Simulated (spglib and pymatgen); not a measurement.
## Nb₆Fe₁₆Si₇: a form to analyse

The cell below is in an arbitrary setting: basis, origin, orientation and order of atoms are not standard.

```cif
data_Fe16Nb6Si7
_chemical_formula_sum 'Fe16 Nb6 Si7'
_space_group_name_H-M_alt 'P 1'
_space_group_IT_number 1
_cell_length_a 7.88600
_cell_length_b 11.15248
_cell_length_c 13.65895
_cell_angle_alpha 35.264
_cell_angle_beta 106.779
_cell_angle_gamma 135.000
loop_
_space_group_symop_operation_xyz
  'x, y, z'
loop_
_atom_site_label
_atom_site_type_symbol
_atom_site_fract_x
_atom_site_fract_y
_atom_site_fract_z
_atom_site_occupancy
Fe1 Fe 0.57959 0.73214 0.75722 1
Fe2 Fe 0.06099 0.11621 0.16784 1
Fe3 Fe 0.88223 0.73214 0.75722 1
Fe4 Fe 0.57959 0.42950 0.05986 1
Fe5 Fe 0.57959 0.77818 0.05986 1
Fe6 Fe 0.09819 0.39411 0.64924 1
Fe7 Fe 0.27695 0.12686 0.05986 1
Fe8 Fe 0.57959 0.87551 0.16784 1
Fe9 Fe 0.57959 0.08082 0.75722 1
Fe10 Fe 0.57959 0.39411 0.64924 1
Fe11 Fe 0.27695 0.77818 0.05986 1
Fe12 Fe 0.57959 0.63481 0.64924 1
Fe13 Fe 0.57959 0.11621 0.16784 1
Fe14 Fe 0.09819 0.15341 0.64924 1
Fe15 Fe 0.88223 0.38346 0.75722 1
Fe16 Fe 0.06099 0.35691 0.16784 1
Nb1 Nb 0.99363 0.87622 0.99450 1
Nb2 Nb 0.57959 0.46218 0.40854 1
Nb3 Nb 0.16555 0.63410 0.82258 1
Nb4 Nb 0.99363 0.46218 0.40854 1
Nb5 Nb 0.57959 0.04814 0.40854 1
Nb6 Nb 0.16555 0.04814 0.40854 1
Si1 Si 0.07959 0.25516 0.40854 1
Si2 Si 0.57959 0.75516 0.40854 1
Si3 Si 0.57959 0.25516 0.90854 1
Si4 Si 0.57959 0.75516 0.90854 1
Si5 Si 0.07959 0.75516 0.40854 1
Si6 Si 0.07959 0.25516 0.90854 1
Si7 Si 0.07959 0.75516 0.90854 1
```

Q: Find the space group, the conventional cell and the occupied Wyckoff positions.

A: Cubic, point group m-3m, Pearson symbol cF116; the primitive cell holds 29 atoms. Sites, in one of the equivalent choices of origin:

Space group Fm-3m (No. 225); a = b = c = 11.152 Å, α = β = γ = 90.00°

```csv
atom,site,symmetry,x,y,z
Nb,24e,4m.m,0.0000,0.0000,0.2070
Fe,32f,.3m,0.3797,0.3797,0.3797
Fe,32f,.3m,0.1743,0.1743,0.1743
Si,24d,m.mm,0.0000,0.2500,0.2500
Si,4b,m-3m,0.5000,0.5000,0.5000
```

Coordinates from mp-542995 of the Materials Project (computed, not measured). Worked out with spglib and pymatgen to 0.01 Å.
